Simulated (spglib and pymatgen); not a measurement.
# Nd(PRu)2 in I4/mmm

Space group I4/mmm (No. 139); a = b = 4.0384 Å, c = 10.2808 Å, α = β = γ = 90.00°

```csv
atom,site,symmetry,x,y,z
Nd,2a,4/mmm,0.0000,0.0000,0.0000
P,4e,4mm,0.0000,0.0000,0.3626
Ru,4d,-4m2,0.0000,0.5000,0.2500
```

Problem. What layers does a cut along (100) meet, and what is the surface unit cell?

Solution. Surface mesh 4.038 Å × 10.281 Å, angle 90.0°, area 41.52 Å². The stacking repeats (up to a lateral shift) every 2.019 Å. Layers (atoms within 0.1 Å grouped), per mesh:

| layer | height (Å) | atoms | gap to next (Å) |
|---|---|---|---|
| 1 | 0.00 | Nd P2 Ru2 | 2.02 |

Structure: Materials Project mp-568055, relaxed with DFT. Worked out with spglib and pymatgen to 0.01 Å.
